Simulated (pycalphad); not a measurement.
## Freezing of Zn-Al alloys with rising Al

Computed with pycalphad from the COST 507 light-alloy database (1999), at 1 atm. The database dates from 1999; later assessments differ in places, in temperatures and in the compounds included. Phase fractions are per mole of atoms.

Scheil-Gulliver runs (no diffusion in the solid, steps of 2 K) beside full equilibrium.

```tsv
alloy	liquidus (K)	Scheil, half solid (K)	Scheil, 80 % solid (K)	Scheil, invariant end (K)	liquid left at that end	equilibrium solidus (K)
Zn-25.7Al (at.%)	717	at the invariant end	at the invariant end	654	0.58	654
Zn-38.55Al (at.%)	[?]	[?]	at the invariant end	654	[?]	[?]
Zn-51.4Al (at.%)	791	723	at the invariant end	654	0.28	703
Zn-77.1Al (at.%)	856	825	760	654	0.08	767
```

### Question
Fill in the missing entries.

### Answer

- Zn-38.55Al (at.%), liquidus (K): 759
- Zn-38.55Al (at.%), Scheil, half solid (K): 678
- Zn-38.55Al (at.%), liquid left at that end: 0.41
- Zn-38.55Al (at.%), equilibrium solidus (K): 673
